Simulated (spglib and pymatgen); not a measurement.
Space group C2/m (No. 12); a = 14.9145 Å, b = 3.7704 Å, c = 9.3848 Å, α = γ = 90.00°, β = 97.62°

```csv
atom,site,symmetry,x,y,z
Ti,4i,m,0.1145,0.0000,0.0920
Ti,4i,m,0.1664,0.0000,0.4483
Ti,4i,m,0.2713,0.5000,0.2271
H,4i,m,0.0002,0.0000,0.6869
O,2a,2/m,0.0000,0.0000,0.0000
O,4i,m,0.2374,0.0000,0.2485
O,4i,m,0.0644,0.0000,0.3017
O,4i,m,0.2970,0.0000,0.5658
O,4i,m,0.1255,0.0000,0.6184
O,4i,m,0.1425,0.5000,0.1251
O,4i,m,0.3302,0.5000,0.0761
```

Task: Decompose the zone-centre vibrations into irreducible representations and say which are IR or Raman active.

Result: Point group 2/m, 21 atoms in the primitive cell, 63 modes. Γ = 20Ag + 10Bg + 11Au + 22Bu. Acoustic: Au + 2Bu. IR active: 10Au + 20Bu. Raman active: 20Ag + 10Bg. Silent: none. (Labels as in phonopy's character tables, standard setting.)

Structure: Materials Project mp-1191976, relaxed with DFT. By spglib and pymatgen, symprec 0.01 Å.
